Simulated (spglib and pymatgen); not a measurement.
```yaml
crystal:
  lattice:
    - [4.65546, 2.68783, 4.32318]
    - [-4.65546, 2.68783, 4.32318]
    - [0.00000, -5.37566, 4.32318]
  atoms:
    - { symbol: Nd, position: [0.33357, 0.33357, 0.33357] }
    - { symbol: Nd, position: [0.66643, 0.66643, 0.66643] }
    - { symbol: Zn, position: [0.00000, 0.50000, 0.00000] }
    - { symbol: Zn, position: [0.00000, 0.00000, 0.50000] }
    - { symbol: Zn, position: [0.50000, 0.00000, 0.00000] }
    - { symbol: Zn, position: [0.30883, 0.00000, 0.69117] }
    - { symbol: Zn, position: [0.69117, 0.00000, 0.30883] }
    - { symbol: Zn, position: [0.69117, 0.30883, 0.00000] }
    - { symbol: Zn, position: [0.30883, 0.69117, 0.00000] }
    - { symbol: Zn, position: [0.00000, 0.69117, 0.30883] }
    - { symbol: Zn, position: [0.00000, 0.30883, 0.69117] }
    - { symbol: Zn, position: [0.64841, 0.64841, 0.17054] }
    - { symbol: Zn, position: [0.35159, 0.35159, 0.82946] }
    - { symbol: Zn, position: [0.17054, 0.64841, 0.64841] }
    - { symbol: Zn, position: [0.82946, 0.35159, 0.35159] }
    - { symbol: Zn, position: [0.64841, 0.17054, 0.64841] }
    - { symbol: Zn, position: [0.35159, 0.82946, 0.35159] }
    - { symbol: Ge, position: [0.09913, 0.09913, 0.09913] }
    - { symbol: Ge, position: [0.90087, 0.90087, 0.90087] }
```

Problem. Compute the reciprocal basis b1, b2, b3 (a_i·b_j = 2π δ_ij).

Solution. rows in 1/Å:
```
 0.6748   0.3896   0.4845
-0.6748   0.3896   0.4845
 0.0000  -0.7792   0.4845
```

Zone volume 0.7642 Å⁻³.

Problem. How many irreducible k-points remain of a Γ-centred 8×8×8 mesh, with time reversal?

Solution. 65 of 512.

Problem. Give a standard band path and its points in this reciprocal basis.

Solution. This is not unique; one that fits is the path of Hinuma et al. (seekpath, lattice type hR1): Γ–T, T–H_2, H_0–L, L–Γ, Γ–S_0, S_2–F, F–Γ.

```json
[
 {"point": "Γ", "k1": "0.0000", "k2": "0.0000", "k3": "0.0000"},
 {"point": "T", "k1": "0.5000", "k2": "0.5000", "k3": "0.5000"},
 {"point": "H_2", "k1": "0.5756", "k2": "0.4244", "k3": "0.5000"},
 {"point": "H_0", "k1": "0.5000", "k2": "-0.4244", "k3": "0.4244"},
 {"point": "L", "k1": "0.5000", "k2": "0.0000", "k3": "0.0000"},
 {"point": "S_0", "k1": "0.4622", "k2": "-0.4622", "k3": "0.0000"},
 {"point": "S_2", "k1": "0.5378", "k2": "0.0000", "k3": "0.4622"},
 {"point": "F", "k1": "0.5000", "k2": "0.0000", "k3": "0.5000"}
]
```

The structure is the DFT-relaxed one (GGA, GGA+U or r2SCAN) of Materials Project entry mp-542178. Analysis: spglib and pymatgen, 0.01 Å.
